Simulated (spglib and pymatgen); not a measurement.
Simulated powder pattern, Co Kα, λ = 1.79026 Å (kinematic, ideal powder, no thermal factors, no anomalous dispersion; the 14 strongest lines at most, above 1 %, up to 2θ = 90°):

```csv
2θ (°),I/Imax (%)
22.11,11
31.42,9.9
38.75,100
45.02,45
45.10,23
50.71,6.0
56.00,4.6
65.57,15
65.63,30
70.12,2.5
74.51,2.1
78.84,29
78.96,15
83.14,16
```

Question: Pick the candidate that matches the pattern.
A) Zr5Sb3C, P6₃/mcm (No. 193), a = b = 8.4012 Å, c = 5.8771 Å, α = β = 90.00°, γ = 120.00°
B) Zr3Al3C5, P6₃/mmc (No. 194), a = b = 3.3475 Å, c = 27.6224 Å, α = β = 90.00°, γ = 120.00°
C) Zr3V3C, Fd-3m, origin choice 1 (No. 227), a = b = c = 12.2526 Å, α = β = γ = 90.00°
D) HfZrC2, P4/mmm (No. 123), a = b = 3.3063 Å, c = 4.6679 Å, α = β = γ = 90.00°

Answer: D, HfZrC2, P4/mmm (No. 123), a = b = 3.3063 Å, c = 4.6679 Å, α = β = γ = 90.00°

Other candidates: Zr5Sb3C, DFT-relaxed, Materials Project mp-1105738; Zr3V3C, DFT-relaxed, Materials Project mp-505573; Zr3Al3C5, DFT-relaxed, Materials Project mp-570419.

Coordinates from mp-1224170 of the Materials Project (computed, not measured). Analysis: spglib and pymatgen, 0.01 Å.
